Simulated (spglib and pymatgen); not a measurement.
```cif
data_Cr4Li4O16Sn4
_chemical_formula_sum 'Li4 Cr4 Sn4 O16'
_space_group_name_H-M_alt 'Imma'
_space_group_IT_number 74
_space_group_name_Hall '-I 2b 2'
_cell_length_a 5.93697
_cell_length_b 6.22117
_cell_length_c 8.53264
_cell_angle_alpha 90.000
_cell_angle_beta 90.000
_cell_angle_gamma 90.000
loop_
_atom_site_label
_atom_site_type_symbol
_atom_site_symmetry_multiplicity
_atom_site_Wyckoff_symbol
_atom_site_fract_x
_atom_site_fract_y
_atom_site_fract_z
_atom_site_occupancy
Li1 Li 4 e 0.00000 0.25000 0.37340 1
Cr1 Cr 4 d 0.25000 0.25000 0.75000 1
Sn1 Sn 4 a 0.00000 0.00000 0.00000 1
O1 O 8 h 0.00000 0.53216 0.24042 1
O2 O 8 i 0.23392 0.75000 0.01288 1
```

Q: Treat the ions as point charges Li +1, Cr +3, Sn +4, O -2: what are the Madelung potentials and the lattice sum per formula unit?

A: Ewald energy -236.43 eV per LiCrSnO4 (-22812 kJ/mol). Potentials: Li (4e) -18.49 V, Cr (4d) -33.15 V, Sn (4a) -38.51 V, O (8h) 24.69 V, O (8i) 25.53 V (zero of potential: the cell average). This is the point-charge term alone, without repulsion, polarisation or covalency.

Structure: Materials Project mp-756864, relaxed with DFT. (spglib and pymatgen; tolerance 0.01 Å.)
